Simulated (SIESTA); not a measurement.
**What a tighter setting buys: kgrid.MonkhorstPack, Rb₂HfF₆ (P-3m1, 9 atoms in the cell)**

Cell: a = 6.1340 Å, b = 6.1340 Å, c = 4.8150 Å, α = 90.00°, β = 90.00°, γ = 120.00°.

Method: GGA PBEsol, numerical atomic orbitals DZP, PseudoDojo PBEsol standard norm-conserving potentials (rewritten from UPF to PSML) run with SIESTA 5.4.2.

Base settings: XC.functional = GGA; XC.authors = PBEsol; potentials = PseudoDojo PBEsol standard; PAO.BasisSize = DZP; PAO.EnergyShift = 0.01 Ry; MeshCutoff = 350 Ry; kgrid.MonkhorstPack = 4 4 5; OccupationFunction = FD; ElectronicTemperature = 100 meV; MaxSCFIterations = 150.

Misses are taken against the tightest run, 15 15 17, which need not be fully converged itself. The energy is the free energy per atom.

Core times come from one kind of shared machine and are given to one figure; runs under 30 s give none.

The starting cell comes from a database of published, mostly measured structures (it also holds non-ambient and calculated ones), without a prior relaxation at this level. Values carry the incompleteness of an atom-centred basis. In the base run, with a pressure of about -4 GPa the cell is away from its equilibrium volume at this level.

| kgrid.MonkhorstPack | energy less reference (meV/atom) | pressure less reference (GPa) | largest difference in the force on any atom (eV/Å) | core time / reference (rough) |
|---|---|---|---|---|
| 1 1 1 | 84.45 | 0.68 | 0.235 | – |
| 1 1 2 | 62.29 | 1.57 | 0.254 | – |
| 2 2 2 | 6.82 | 0.00 | 0.046 | – |
| 3 3 3 | -0.04 | 0.01 | 0.027 | – |
| 4 4 4 | -0.28 | -0.02 | 0.014 | – |
| 4 4 5 | -0.30 | -0.02 | 0.006 | – |
| 5 5 6 | -0.11 | -0.01 | 0.001 | 0.1 |
| 6 6 7 | -0.06 | 0.00 | 0.000 | 0.2 |
| 7 7 8 | -0.01 | 0.00 | 0.000 | 0.2 |
| 8 8 9 | 0.00 | 0.00 | 0.000 | 0.2 |
| 10 10 11 | 0.00 | 0.00 | 0.000 | 0.3 |
| 12 12 14 | 0.00 | 0.00 | 0.000 | 0.6 |
| 15 15 17 | 0.00 | 0.00 | 0.000 | 1 |

Coarsest setting among those run that, with all tighter ones, holds the energy within 20 meV/atom of the reference: 2 2 2, off by 6.8 meV/atom; it ran in under 30 s, against roughly 200 s for the reference.

Coarsest setting among those run that, with all tighter ones, holds the energy within 2 meV/atom of the reference: 3 3 3, off by 0.04 meV/atom; it ran in under 30 s, against roughly 200 s for the reference.
